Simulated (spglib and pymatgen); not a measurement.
**Y2Be2SiO7: one structure**

```
CELL_PARAMETERS angstrom
      7.34938     0.00000     0.00000
      0.00000     7.34938     0.00000
      0.00000     0.00000     4.80136
ATOMIC_POSITIONS crystal
  Y  0.15901 0.34099 0.50751
  Y  0.34099 0.84099 0.49249
  Y  0.84099 0.65901 0.50751
  Y  0.65901 0.15901 0.49249
  Be 0.13667 0.63667 0.04016
  Be 0.63667 0.86333 0.95984
  Be 0.86333 0.36333 0.04016
  Be 0.36333 0.13667 0.95984
  Si 0.50000 0.50000 0.00000
  Si 0.00000 0.00000 0.00000
  O  0.91831 0.16291 0.19880
  O  0.16291 0.08169 0.80120
  O  0.08169 0.83709 0.19880
  O  0.83709 0.91831 0.80120
  O  0.41831 0.33709 0.80120
  O  0.66291 0.41831 0.19880
  O  0.58169 0.66291 0.80120
  O  0.33709 0.58169 0.19880
  O  0.64131 0.85869 0.29110
  O  0.85869 0.35869 0.70890
  O  0.35869 0.14131 0.29110
  O  0.14131 0.64131 0.70890
  O  0.50000 0.00000 0.81856
  O  0.00000 0.50000 0.18144
```

**Question.** Give the reciprocal lattice vectors (with 2π) and the volume of the Brillouin zone.

**Answer.** rows in 1/Å:
```
0.8549  0.0000  0.0000
0.0000  0.8549  0.0000
0.0000  0.0000  1.3086
```

Zone volume 0.9565 Å⁻³.

**Question.** How many irreducible k-points remain of a Γ-centred 5×5×7 mesh, with time reversal?

**Answer.** 24 of 175.

Structure: Materials Project mp-6655, relaxed with DFT. (spglib and pymatgen; tolerance 0.01 Å.)
